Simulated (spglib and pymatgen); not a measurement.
Space group Cmcm (No. 63); a = 4.135 Å, b = 10.578 Å, c = 13.694 Å, α = β = γ = 90.00°

| atom | site | symmetry | x | y | z |
|---|---|---|---|---|---|
| Er | 8f | m.. | 0.0000 | 0.0806 | 0.1115 |
| Er | 4c | m2m | 0.0000 | 0.3614 | 0.2500 |
| Fe | 8f | m.. | 0.0000 | 0.2142 | 0.5841 |
| Ge | 8f | m.. | 0.0000 | 0.3765 | 0.0408 |
| Ge | 4c | m2m | 0.0000 | 0.6687 | 0.2500 |

Which reflections appear in the electron diffraction pattern down [211]?

one of each Friedel pair, out to 0.76 1/Å (kinematic intensities, thin crystal, no double diffraction; above 0.5 % of the strongest):

| hkl | g (1/Å) | d (Å) | I (%) |
|---|---|---|---|
| 0 2 -2 | 0.239 | 4.186 | 1.0 |
| 1 -1 -1 | 0.270 | 3.708 | 7.2 |
| 1 -3 1 | 0.380 | 2.633 | 100 |
| 0 4 -4 | 0.478 | 2.093 | 20 |
| 1 3 -5 | 0.522 | 1.917 | 10 |
| 2 0 -4 | 0.565 | 1.770 | 0.7 |
| 1 -5 3 | 0.574 | 1.741 | 1.9 |
| 2 -4 0 | 0.614 | 1.629 | 50 |
| 2 2 -6 | 0.679 | 1.472 | 4.9 |
| 1 5 -7 | 0.737 | 1.357 | 6.9 |
| 2 -6 2 | 0.760 | 1.316 | 12 |

Coordinates from mp-1106108 of the Materials Project (computed, not measured). Analysis: spglib and pymatgen, 0.01 Å.
